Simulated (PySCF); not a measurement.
Gas-phase reaction: BCl + 2 HCl → BH2Cl + 2 Cl

Method: PySCF energies (xtb for GFN2) plus ideal-gas RRHO corrections (1 bar). † marks an energy on the PBE0/def2-TZVP geometry and frequencies; other levels use their own. CCSD(T) freezes the core. 6-31G* has spherical d functions here. Open shells (unrestricted): Cl (multiplicity 2); the rest are closed-shell singlets. GFN2 has no spin-polarisation term. Spin-orbit splitting is ignored; it lowers the true energy and changes the entropy of Cl. BH2Cl: computed as isolated molecules; such fragments, hydroxides, amides, oligomers or adducts are transient or little studied in the gas. CCSD(T) isn't extrapolated to the basis-set limit.

ωB97M-V/def2-TZVP† gives ΔH°(298 K) = 166 kJ.

Task: What do GFN2-xTB, CCSD(T)/def2-TZVPP†, HF/6-31G* give?

Result: GFN2-xTB: 59 kJ; CCSD(T)/def2-TZVPP†: 162 kJ; HF/6-31G*: -40 kJ. For scale, ΔH°(298 K) is 166 kJ at this level, 146 kJ at ωB97X-V/def2-TZVP†, and runs from -40 to 215 kJ over the 20 levels computed.
